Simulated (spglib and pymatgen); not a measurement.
**Tb(FeSi)₂ in I4/mmm**

Space group I4/mmm (No. 139); a = 3.953 Å, b = 3.953 Å, c = 9.442 Å, α = 90.00°, β = 90.00°, γ = 90.00°

```csv
atom,site,symmetry,x,y,z
Tb,2a,4/mmm,0.0000,0.0000,0.0000
Fe,4d,-4m2,0.0000,0.5000,0.2500
Si,4e,4mm,0.0000,0.0000,0.3626
```

In the conventional cell, repeated periodically, the Fe atom at (0.0000, 0.5000, 0.2500) of the first cell is removed; no atom relaxes.

### Question
What space group results, and how do the sites split?

### Answer
Tetragonal, point group -42m (order 8, from 16), Pearson symbol tP9. Geometry alone; nothing is said of energy. Sites in one of the equivalent settings:

Space group P-4m2 (No. 115); a = 3.9527 Å, b = 3.9527 Å, c = 9.4416 Å, α = 90.00°, β = 90.00°, γ = 90.00°

```
atom  site  symmetry       x       y       z
----  ----  --------  ------  ------  ------
Tb      2g      2mm.  0.0000  0.5000  0.2500
Fe      1a      -4m2  0.0000  0.0000  0.0000
Si      2g      2mm.  0.5000  0.0000  0.1126
Fe      1d      -4m2  0.0000  0.0000  0.5000
Fe      1c      -4m2  0.5000  0.5000  0.5000
Si      2g      2mm.  0.5000  0.0000  0.3874
```

The structure is the DFT-relaxed one (GGA, GGA+U or r2SCAN) of Materials Project entry mp-5399. By spglib and pymatgen, symprec 0.01 Å.
